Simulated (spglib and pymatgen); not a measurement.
```cif
data_Dy8O16Se4Si4
_chemical_formula_sum 'Dy8 Si4 Se4 O16'
_space_group_name_H-M_alt 'Pbcm'
_space_group_IT_number 57
_space_group_name_Hall '-P 2c 2b'
_cell_length_a 6.06530
_cell_length_b 6.98394
_cell_length_c 10.85430
_cell_angle_alpha 90.000
_cell_angle_beta 90.000
_cell_angle_gamma 90.000
loop_
_atom_site_label
_atom_site_type_symbol
_atom_site_symmetry_multiplicity
_atom_site_Wyckoff_symbol
_atom_site_fract_x
_atom_site_fract_y
_atom_site_fract_z
_atom_site_occupancy
Dy1 Dy 4 c 0.60958 0.25000 0.00000 1
Dy2 Dy 4 d 0.13380 0.47128 0.25000 1
Si1 Si 4 c 0.11475 0.25000 0.00000 1
Se1 Se 4 d 0.42898 0.13049 0.25000 1
O1 O 8 e 0.27778 0.43143 0.03155 1
O2 O 8 e 0.05171 0.73977 0.12064 1
```

Decompose the zone-centre vibrations into irreducible representations and say which are IR or Raman active.

Point group mmm, 32 atoms in the primitive cell, 96 modes. Γ = 12Ag + 14B1g + 12B2g + 10B3g + 10Au + 12B1u + 14B2u + 12B3u. Acoustic: B1u + B2u + B3u. IR active: 11B1u + 13B2u + 11B3u. Raman active: 12Ag + 14B1g + 12B2g + 10B3g. Silent: 10Au. (Labels as in phonopy's character tables, standard setting.)

Structure: Materials Project mp-18219, relaxed with DFT. Analysis: spglib and pymatgen, 0.01 Å.
